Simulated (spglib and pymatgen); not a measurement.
Film: LaGeRu, P4/nmm, origin choice 1 (No. 129), a = b = 4.3423 Å, c = 7.0483 Å, α = β = γ = 90.00°.

Substrate: Al2O3, R-3c, hexagonal axes (No. 167), a = b = 4.8050 Å, c = 13.1162 Å, α = β = 90.00°, γ = 120.00°; face (100).

**Question.** Find a small coincidence cell for low-index faces of LaGeRu on Al2O3 (100), and its misfit.

**Answer.** One answer among several that fit: lattice matching after Zur and McGill, cells up to 250 Å², about 3 % in length and 1 % in angle, strain as put on the film; geometry alone, chemistry at the interface ignored.

```csv
film face,film meshes,substrate meshes,area (Å²),side 1 (Å),side 2 (Å),angle (°),strain 1 (%),strain 2 (%)
(001),none,–,–,–,–,–,–,–
(100),6,3,189.1,13.12,14.42,90.0,+0.7,+2.3
(110),none,–,–,–,–,–,–,–
(101),none,–,–,–,–,–,–,–
```

Al2O3: The structure is the DFT-relaxed one (GGA, GGA+U or r2SCAN) of Materials Project entry mp-1143.

Coordinates from mp-19898 of the Materials Project (computed, not measured). Worked out with spglib and pymatgen to 0.01 Å.
